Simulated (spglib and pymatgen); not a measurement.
Space group P4/nmm, origin choice 1 (No. 129); a = b = 4.2089 Å, c = 10.0353 Å, α = β = γ = 90.00°

```
atom  site  symmetry       x       y       z
----  ----  --------  ------  ------  ------
Tb      2c       4mm  0.0000  0.5000  0.2544
Ge      2b      -4m2  0.5000  0.5000  0.5000
Ge      2c       4mm  0.5000  0.0000  0.1321
Ir      2a      -4m2  0.0000  0.0000  0.0000
Ir      2c       4mm  0.5000  0.0000  0.3710
```

Task: List all atoms of the conventional cell.

Result: 10 atoms, in fractional coordinates:

```csv
atom,x,y,z
Tb,0.0000,0.5000,0.2544
Tb,0.5000,0.0000,0.7456
Ge,0.0000,0.0000,0.5000
Ge,0.5000,0.5000,0.5000
Ge,0.0000,0.5000,0.8679
Ge,0.5000,0.0000,0.1321
Ir,0.0000,0.0000,0.0000
Ir,0.5000,0.5000,0.0000
Ir,0.0000,0.5000,0.6290
Ir,0.5000,0.0000,0.3710
```

Structure: Materials Project mp-1080531, relaxed with DFT. Analysis: spglib and pymatgen, 0.01 Å.
